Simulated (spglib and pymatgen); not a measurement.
# KNdPdO3: one structure

KNdPdO3: monoclinic, a = 13.3662 Å, b = 3.9750 Å, c = 7.5741 Å, α = 90.00°, β = 104.93°, γ = 90.00°.

Task: Compute d for (-1 3 2) and (0 -1 2) and their interplanar angle.

Result: d(-1 3 2) = 1.251 Å, d(0 -1 2) = 2.692 Å, angle between normals 114.0°; both lie in the zone [821].

Task: Compute d for (203) and (3 1 -2) and their interplanar angle.

Result: d(203) = 2.109 Å, d(3 1 -2) = 2.506 Å, angle between normals 109.3°; both lie in the zone [-3 13 2].

Task: Give the spacings of the planes (310) and (3 -2 1) and the angle between them.

Result: d(310) = 2.920 Å, d(3 -2 1) = 1.710 Å, angle between normals 108.8°; both lie in the zone [1 -3 -9].

Structure: Materials Project mp-558831, relaxed with DFT. By spglib and pymatgen, symprec 0.01 Å.
